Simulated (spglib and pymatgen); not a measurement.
Space group Pmmm (No. 47); a = 4.4357 Å, b = 5.4947 Å, c = 9.7563 Å, α = β = γ = 90.00°

```tsv
atom	site	symmetry	x	y	z
Eu	1e	mmm	0.0000	0.5000	0.0000
Eu	1c	mmm	0.0000	0.0000	0.5000
Al	1b	mmm	0.5000	0.0000	0.0000
Al	4v	m..	0.5000	0.2468	0.2536
Ag	2r	mm2	0.0000	0.5000	0.3215
Ag	2q	mm2	0.0000	0.0000	0.1675
Ag	1h	mmm	0.5000	0.5000	0.5000
```

Q: What layers does a cut along (011) meet, and what is the surface unit cell?

A: Surface mesh 4.436 Å × 11.197 Å, angle 90.0°, area 49.67 Å². The stacking repeats (up to a lateral shift) every 4.788 Å. Layers (atoms within 0.1 Å grouped), per mesh:

| layer | height (Å) | atoms | gap to next (Å) |
|---|---|---|---|
| 1 | 0.03 | Ag2 | 0.83 |
| 2 | 0.85 | Al3 Ag | 0.83 |
| 3 | 1.68 | Ag2 | 1.57 |
| 4 | 3.25 | Al2 Eu2 | 1.57 |

Structure: Materials Project mp-1225828, relaxed with DFT. Analysis: spglib and pymatgen, 0.01 Å.
